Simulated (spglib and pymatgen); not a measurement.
Simulated powder pattern, Fe Kα, λ = 1.93735 Å (kinematic, ideal powder, no thermal factors, no anomalous dispersion; the 14 strongest lines at most, above 1 %, up to 2θ = 90°):

```
2θ (°)  I/Imax (%)
------  ----------
25.12          1.4
35.93          1.2
44.34          100
51.57           16
51.72           32
76.05           21
76.17           11
```

### Question
Pick the candidate that matches the pattern.
A) ZrGe2, Cmcm (No. 63), a = 3.8114 Å, b = 15.2274 Å, c = 3.7743 Å, α = β = γ = 90.00°
B) ZrIn, P4/mmm (No. 123), a = b = 3.1406 Å, c = 4.4541 Å, α = β = γ = 90.00°
C) ZrSi2, Cmcm (No. 63), a = 3.6835 Å, b = 14.8711 Å, c = 3.6732 Å, α = β = γ = 90.00°
D) ZrSe2, P-3m1 (No. 164), a = b = 3.8112 Å, c = 6.3999 Å, α = β = 90.00°, γ = 120.00°

### Answer
B, ZrIn, P4/mmm (No. 123), a = b = 3.1406 Å, c = 4.4541 Å, α = β = γ = 90.00°

Other candidates: ZrGe2, DFT-relaxed, Materials Project mp-2430; ZrSi2, DFT-relaxed, Materials Project mp-1515; ZrSe2, DFT-relaxed, Materials Project mp-2076.

Coordinates from mp-1207380 of the Materials Project (computed, not measured). Worked out with spglib and pymatgen to 0.01 Å.
